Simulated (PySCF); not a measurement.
Gas-phase reaction: Ge3H8 + 2 O2 ⇌ Ge(OH)4 + 2 GeH2

Energies from PySCF, thermal terms from the rigid-rotor harmonic-oscillator model, ideal gas at 1 bar. † marks an energy on the PBE0/def2-TZVP geometry and frequencies; other levels use their own. CCSD(T) freezes the core. 6-31G* has spherical d functions here. Open shells (unrestricted): O2 (multiplicity 3); the rest are closed-shell singlets. Ge: all electrons, no relativistic terms. Ge(OH)4, GeH2: computed as isolated molecules; such fragments, hydroxides, amides, oligomers or adducts are transient or little studied in the gas. CCSD(T) isn't extrapolated to the basis-set limit.

HF/def2-TZVP† gives ΔH°(298 K) = -597 kJ.

Problem. What do BLYP/def2-TZVP†, CCSD(T)/def2-SVP†, HF/6-31G* give?

Solution. BLYP/def2-TZVP†: -616 kJ; CCSD(T)/def2-SVP†: -596 kJ; HF/6-31G*: -484 kJ. For scale, ΔH°(298 K) is -597 kJ at this level, -676 kJ at ωB97M-V/def2-TZVP†, and runs from -757 to -484 kJ over the 18 levels computed.
